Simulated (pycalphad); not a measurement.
Phase fractions of Al-1.533Mg-5.084Cu (wt.%)

CALPHAD calculation (pycalphad, COST 507 light-alloy database (1999)), 1 atm. The database dates from 1999; later assessments differ in places, in temperatures and in the compounds included. Amounts are mole fractions of atoms. Diffusion is slow at the low end, where real alloys seldom reach equilibrium.

```
T (K)  LIQUID  FCC_A1  ALCU_THETA  SPHASE
-----  ------  ------  ----------  ------
920     1.000       -           -       -
880     0.279   0.721           -       -
840     0.090   0.910           -       -
800         -   1.000           -       -
760         -   0.987       0.013       -
720         -   0.969       0.031       -
680         -   0.954       0.036   0.010
640         -   0.941       0.032   0.027
600         -   0.932       0.028   0.040
560         -   0.926       0.024   0.050
520         -   0.922       0.021   0.057
480         -   0.919       0.019   0.062
440         -   0.918       0.017   0.066
400         -   0.917       0.016   0.068
360         -   0.916       0.015   0.069
```

Database names, with the compositions (at.%) that they take in these runs: ALCU_THETA: Al 67 Cu 32; SPHASE: Al 50 Mg 25 Cu 25. FCC_A1 is fcc.
